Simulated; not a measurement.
# Optical spectrum of GeSe (Pnma) with electron-hole interaction, part 2 of 2

How strongly are electron and hole bound in GeSe (Pnma), and what does that do to ε₂?

G0W0 and the Bethe-Salpeter equation on PBE, plane waves, PAW. Known limits of the many-body steps: not at the basis limit; no spin-orbit coupling; coarse k mesh; bindings not settled in the k mesh.

So far. Step 2 (G0W0 for the gap opening): The gap on the mesh goes from 0.73 eV to 1.14 eV, a correction of +0.41 eV. Between the two edge states, bare exchange in place of the xc potential would open the gap by 4.85 eV, and correlation takes back 4.44 eV. Step 3 (Excitons and spectrum): The lowest singlet stands at 1.027 eV, 0.113 eV under the least direct gap on its mesh.

The database entry behind the starting cell differs from later determinations by our own check (about 0.3 % short), so it need not match the best structure at ambient conditions.

## Step 4: The same with G0W0 levels in place of the rigid shift

Level of this step: Bethe-Salpeter equation with static RPA screening on PBE, plane waves, PAW.

Each level now takes its own G0W0 correction in place of one rigid shift; window or cutoffs may differ too, as the input shows.

input.yaml

```yaml
crystal:
  lattice:
    - [10.79, 0.0, 0.0]
    - [0.0, 3.82, 0.0]
    - [0.0, 0.0, 4.38]
  atoms:
    - { symbol: Ge, position: [0.121, 0.75, 0.894] }
    - { symbol: Ge, position: [0.621, 0.75, 0.606] }
    - { symbol: Ge, position: [0.379, 0.25, 0.394] }
    - { symbol: Ge, position: [0.879, 0.25, 0.106] }
    - { symbol: Se, position: [0.852, 0.75, 0.497] }
    - { symbol: Se, position: [0.352, 0.75, 0.003] }
    - { symbol: Se, position: [0.648, 0.25, 0.997] }
    - { symbol: Se, position: [0.148, 0.25, 0.503] }
kpoints:
  mp_grid: { grid: [2, 4, 4] }
hamiltonian:
  xc: pbe
scf:
  occupations: { method: fixed }
gw:
  n_empty_bands: 538
  ecut_chi: 150
  qp_bands: [v1, c1]
  screening: { model: contour_deformation }
  bse:
    transition_bands: [v10, c6]
    qp_source: gw
    spin: both
    broadening: 0.15
    e_max: 5
    de: 0.05
    n_excitons: 12
```

Command:

```
$ dft run input.yaml --threads 3 --pin off --max-ram 64512MiB --backend cuda --events-out ev --progress --plain --runs-dir out --devices 1 --max-vram 24GiB  # rebuilt from the run's record
```

Numbers of over 12 decimals in the logs are rounded to 6 here.

The log of the run:

```text
GPUs: using 1 of 1 available (devices: 1).
[...]
GPU FFT provider: cuFFT
GPU libraries: cuBLAS 13.8.2, cuFFT 12.4.0, cuSOLVER 12.3.4
Crystal: 8 atoms, lattice volume = 180.534 Å³
Basis set: ecut = 420 eV, 3547 PW (Γ)
Bands: 72, of which v1, the nominal top of the filled ones, is band 60 counted from 1 (59 counted from 0)
Symmetry: 8 space group operations
[...]
k-points: 18 of 32
[...]
GPU buffer pool allocated for 60750 grid points (all kernels)
[...]
SCF iter   1: F=—  HF=-39057.960856 eV  |F-HF|=—  |Δ(HF+E_count)|=         —  Δρ=1.20e-3  dr2=2.92e-3  ethr=1.77e-3  ⟨swp⟩=4.7  Hψ=3907  notcnv=0  defer=169
[...]
SCF iter   6: F=-39057.959961 eV  HF=-39057.959961 eV  |F-HF|=2.80e-8  |Δ(HF+E_count)|=   6.91e-7  Δρ=8.03e-6  dr2=8.71e-8  ethr=8.33e-11  ⟨swp⟩=8.4  Hψ=4827  notcnv=0
SCF 1 converged in 6 iterations: F = -39057.959961 eV  dr2 = 8.71e-8
[...]
0    53      5.4755   -16.8077     2.5587   -13.7491  0.7049     4.9686     4.9757  root
     0    54      5.9397   -17.0332     2.3783   -14.1488  0.7154     5.4254     5.4337  root
     0    55      6.8407   -16.8594     1.9639   -14.3937  0.7319     6.3320     6.3391  root
     0    56      7.0128   -16.6031     1.9360   -14.1875  0.7263     6.5263     6.5332  root
     0    57      7.5557   -17.4480     1.7395   -15.2233  0.7436     7.0655     7.0706  root
     0    58      7.7794   -16.0791     1.4282   -14.1778  0.7418     7.3010     7.3063  root
[...]
17    63     11.4481    -8.2108    -4.0209   -12.2374  0.7627    11.4538    11.4538  root
    17    64     11.4481    -8.2108    -4.0209   -12.2374  0.7627    11.4538    11.4538  root
    17    65     13.7964    -9.5138    -5.0681   -14.6658  0.7221    13.8804    13.8803  root
    17    66     13.7964    -9.5138    -5.0681   -14.6658  0.7221    13.8804    13.8803  root
[...]
direct gap over the transition bands E_g = 1.1251 eV
[...]
solver: dense (2064 poles)
[...]
solver: dense (2064 poles)
[...]
[key lines of the parts left out:]
SCF converged after 6 iterations
Free energy (F): -39057.959961 eV
Fermi energy:    8.793721 eV
```

Wall time 73 s (1 × NVIDIA H100 80GB HBM3 (shared by 3 runs) with 3 threads of AMD EPYC 7R13 (Zen 3), shared host); peak memory 2.9 GiB.

Numbers from this step:

```yaml
rpa_eps_infinity_on_this_mesh_eigenvalues: 13.15, 14.09, 21.59
lowest_singlet_exciton: 1.012 eV
binding_of_the_lowest_state_below_the_direct_gap: 0.1130 eV
first_strong_exciton_over_a_fiftieth_of_the_strongest_listed: 1.547 eV
direct_gap_of_the_transition_levels: 1.125 eV
transitions_in_the_window: 2064
lowest_triplet_exciton: 0.9980 eV
triplet_binding: 0.1271 eV
```

The binding is 0.77 times the screened Coulomb term of one mesh cell (0.15 eV), so it is not shown settled. The estimate is rough where screening is anisotropic.

The lowest singlet stands at 1.012 eV, 0.113 eV under the least direct gap on its mesh; the first exciton run gave 1.027 eV and 0.113 eV.

The ε₂ has structure finer than the step of the table below, so its rows give means over 0.2 eV, whole bins alone (the curve runs from 0 to 5 eV). Peaks (eV: height): BSE xx 2.00: 32.6, 2.90: 30.9; BSE yy 2.05: 12.7, 2.95: 29.2, 3.85: 26.9; BSE zz 3.00: 23.7, 3.45: 23.9, 3.95: 20.9; no interaction, no local fields xx 2.15: 30.8, 3.05: 31.1, 3.85: 25.2, 4.55: 18.8; no interaction, no local fields yy 3.05: 25.7, 4.10: 27.5.

Lorentzian half-width 0.15 eV; transition window only. Limits: finite bands, cutoff and mesh; no spin-orbit coupling; coarse k mesh; exciton not shown settled in the k mesh. The ε₂ by photon energy; means over each step:

```
photon energy (eV)  BSE xx  BSE yy  BSE zz  no interaction, no local fields xx  no interaction, no local fields yy  no interaction, no local fields zz
               0.2   0.208  0.0777  0.0676                               0.159                              0.0604                              0.0567
               0.4   0.444   0.161   0.142                               0.336                               0.125                               0.117
               0.6   0.749   0.256   0.235                               0.555                               0.197                               0.188
               0.8    1.21   0.374   0.386                               0.857                               0.283                               0.281
               1.0    2.02   0.531   0.630                                1.34                               0.393                               0.439
               1.2    3.93   0.762   0.709                                2.27                               0.546                               0.596
               1.4    10.3    1.15   0.963                                4.78                               0.781                               0.731
               1.6    16.7    1.95    1.66                                11.9                                1.20                                1.09
               1.8    17.5    4.29    3.28                                12.8                                2.20                                1.98
               2.0    30.5    10.7    7.15                                20.1                                5.54                                4.71
               2.2    26.9    9.75    6.99                                29.4                                9.38                                7.92
               2.4    24.6    9.57    6.20                                24.3                                7.66                                5.74
               2.6    18.7    13.8    10.1                                20.7                                8.16                                6.32
               2.8    26.4    23.4    15.8                                17.8                                12.8                                9.97
               3.0    24.8    25.9    22.8                                28.8                                22.3                                16.2
               3.2    14.6    20.0    20.2                                22.0                                20.7                                19.7
               3.4    12.8    19.0    22.6                                15.5                                17.3                                18.2
               3.6    13.6    20.0    19.9                                15.3                                15.3                                22.3
               3.8    14.9    25.3    18.9                                22.4                                18.6                                20.4
               4.0    11.5    22.0    20.4                                19.8                                25.5                                23.8
               4.2    11.4    16.6    20.0                                14.4                                23.1                                25.5
               4.4    13.6    16.0    16.3                                16.1                                20.7                                25.0
               4.6    12.4    11.2    12.9                                18.1                                20.7                                19.8
               4.8    10.3    7.22    10.4                                14.2                                14.1                                16.6
```

## Step 5: Independent particles on a finer sum, for the continuum

The independent-particle spectrum shows where the oscillator strength lies, before excitons and local fields.

This step: independent-particle optics on PBE, plane waves, PAW.

input.yaml, the sections that differ from step 4:

```yaml
kpoints:
  mp_grid: { grid: [4, 8, 6] }
scf:
  occupations: { method: fixed }
  n_extra_bands: 67
output:
  optics: { e_range: [0, 15], de: 0.05, sigma: 0.15, scissors: 0.405 }
# crystal, hamiltonian: as in step 4
# gw: removed
```

The log of the run:

```text
[...]
GPUs: using 1 of 1 available (devices: 1).
[...]
GPU FFT provider: cuFFT
GPU libraries: cuBLAS 13.8.2, cuFFT 12.4.0, cuSOLVER 12.3.4
Crystal: 8 atoms, lattice volume = 180.534 Å³
Basis set: ecut = 420 eV, 3547 PW (Γ)
Bands: 127, of which v1, the nominal top of the filled ones, is band 60 counted from 1 (59 counted from 0)
Symmetry: 8 space group operations
[...]
k-points: 60 of 192
[...]
GPU buffer pool allocated for 60750 grid points (all kernels)
[...]
SCF iter   1: F=—  HF=-39057.945337 eV  |F-HF|=—  |Δ(HF+E_count)|=         —  Δρ=1.40e-3  dr2=4.40e-3  ethr=1.77e-3  ⟨swp⟩=4.5  Hψ=25008  notcnv=0  defer=3804
[...]
SCF iter  10: F=-39057.944619 eV  HF=-39057.944619 eV  |F-HF|=1.46e-11  |Δ(HF+E_count)|=  7.28e-12  Δρ=4.15e-8  dr2=3.40e-12  ethr=1.00e-12  ⟨swp⟩=13.3  Hψ=54062  notcnv=0
SCF 1 converged in 10 iterations: F = -39057.944619 eV  dr2 = 3.40e-12
[...]
Optics k sum: 0 of 60 k-points
Optics k sum: 3 of 60 k-points
[...]
Optics k sum: 60 of 60 k-points
[...]
SCF converged after 10 iterations
Free energy (F): -39057.944619 eV
[...]
Internal energy: -39057.944619 eV  (E = F + TS)
E sigma→0 (E₀):  -39057.944619 eV
Fermi energy:    8.892027 eV
[...]
--- Band table (eV; the first three rows and the last of 60) ---
  k-point 0: bands = [... 56 lower, 7.5527, 7.7834, 8.0622, 8.7944, 9.5303, 11.5412, 11.6314, 11.6530, ... 63 higher]
  k-point 1: bands = [... 56 lower, 7.5460, 7.5883, 8.2471, 8.7059, 9.6770, 10.9799, 11.5224, 11.6526, ... 63 higher]
  k-point 2: bands = [... 56 lower, 7.3991, 8.3434, 8.3918, 8.8920, 9.9971, 10.3003, 10.4960, 10.9716, ... 63 higher]
  k-point 59: bands = [... 56 lower, 7.3869, 7.3869, 7.3869, 7.3869, 11.4479, 11.4479, 11.4479, 11.4479, ... 63 higher]
```

Wall time 1.9 min (1 × NVIDIA H100 80GB HBM3 (shared by 3 runs) with 3 threads); peak memory 4.5 GiB; 3.9 min of CPU time.

Numbers from this step:

```yaml
eps_infinity_without_local_fields_xx_yy_zz: 15.77, 17.28, 16.36
electrons_in_the_f_sum_xx_yy_zz: 43.44, 43.49, 43.44
bands_in_the_explicit_sum_the_static_value_is_completed_to_all_bands: 127
```

The sum gives ε∞ = 15.77, 17.28 and 16.36 without local fields.

The ε₂ has structure finer than the step of the table below, so its rows give means over 0.5 eV, whole bins alone (the curve runs from 0 to 15 eV). Peaks (eV: height): xx 2.45: 21.2, 4.25: 22.8; yy 2.80: 31.8; zz 3.35: 30.6.

Independent particles, no local fields, Gaussian width 0.15 eV. Table of ε₂ by photon energy; means over each step:

```
photon energy (eV)       xx      yy      zz
               0.5        0       0       0
               1.0  0.00147  4.0e-5  0.0367
               1.5    0.837   0.148    1.60
               2.0     10.9    7.59    9.59
               2.5     19.4    25.2    15.2
               3.0     16.8    30.1    22.8
               3.5     18.5    26.6    28.6
               4.0     21.8    22.3    26.0
               4.5     19.7    17.3    18.6
               5.0     15.2    11.4    12.0
               5.5     12.4    9.70    8.58
               6.0     10.2    8.49    6.89
               6.5     6.27    5.79    5.05
               7.0     4.04    3.90    4.02
               7.5     3.26    3.18    3.06
               8.0     3.30    3.01    2.71
               8.5     2.90    3.06    2.78
               9.0     2.62    2.67    3.18
               9.5     3.08    2.71    3.05
              10.0     2.95    2.25    2.29
              10.5     2.54    1.92    2.13
              11.0     1.79    1.77    2.12
              11.5     1.38    1.41    1.96
              12.0     1.17    1.14    1.51
              12.5    0.921   0.957    1.15
              13.0    0.689   0.801   0.872
              13.5    0.606   0.653   0.714
              14.0    0.542   0.556   0.600
              14.5    0.509   0.510   0.536
```

These values hold the rigid shift, lack local fields and rest on their own mesh, so they don't compare with the RPA value of the G0W0 run.

## Step 6: What came out

* direct gap of the transition levels: 1.140 eV
* lowest singlet exciton: 1.027 eV (not shown settled in the k mesh)
* binding of the lowest state below the direct gap: 0.113 eV (not shown settled in the k mesh)
* first strong exciton (over a fiftieth of the strongest listed): 1.560 eV (not shown settled in the k mesh)
* lowest triplet exciton: 1.012 eV (not shown settled in the k mesh)
* BSE settings: 2×4×4 mesh, bands v12 to c6, scissors 0.405 eV, screening to 150 eV, broadening 0.15 eV
* known limits: not at the basis limit; no spin-orbit coupling; coarse k mesh

**Reading.** The lowest singlet lies at 1.027 eV, 0.113 eV below the direct gap of 1.140 eV; it is weak (under 2 % of the strongest listed), and the first strong state is at 1.560 eV, above the gap. The lowest triplet lies 14 meV below the lowest singlet, which need not be its partner. Averaged over the axes and within the window, the tallest peak of ε₂ lies at 3.0 eV without the electron-hole interaction and at 2.9 eV with it (not always the same feature), and its height goes from 25 to 28; the share of the area under ε₂ that lies below the direct gap goes from 1 % (broadening alone) to 1 %. One cell of this mesh carries a screened Coulomb term of about 0.15 eV (Madelung constant of a cube times e² over ε∞ and the supercell's size, a rough estimate for this lattice), and the binding is 0.77 times that, so much of it may be the mesh's own, and it is not shown settled. With each level's own G0W0 energy (2×4×4 mesh, bands v10 to c6, G0W0 levels, screening to 150 eV, broadening 0.15 eV) the lowest singlet is at 1.012 eV, bound by 0.113 eV. Its direct gap lies −0.015 eV from the shifted one. Screening is static and electronic alone, with no phonons, and the spectrum holds only transitions inside the band window. The 2×4×4 mesh is coarse for this cell (its supercell is 15 Å along the shortest edge). The RPA ε∞ on it, from the PBE start, is 13.15, 14.09 and 21.59; such meshes misread the long-range screening, most where the gap is narrow. The many-body steps are scalar-relativistic: spin-orbit coupling is not in them.

[Paths, hosts, dates, memory and timing lines, banners, echoed tables and standing remarks are left out of the program output.]

[Logs are printed without paths, hosts, clocks, repeated set-up lines and the standing remarks that a program may print on its own settings, such as how far it seeks lower states.]

[Runs of the session that timed out or met a known fault of the program may be left out.]

[Cells called generated may have been cut or substituted from an entry of the Crystallography Open Database or the Materials Project.]

[Hosts, paths, dates, database ids (printed as entryN), source tags and the programs' standing remarks are cut or masked in the printed files.]
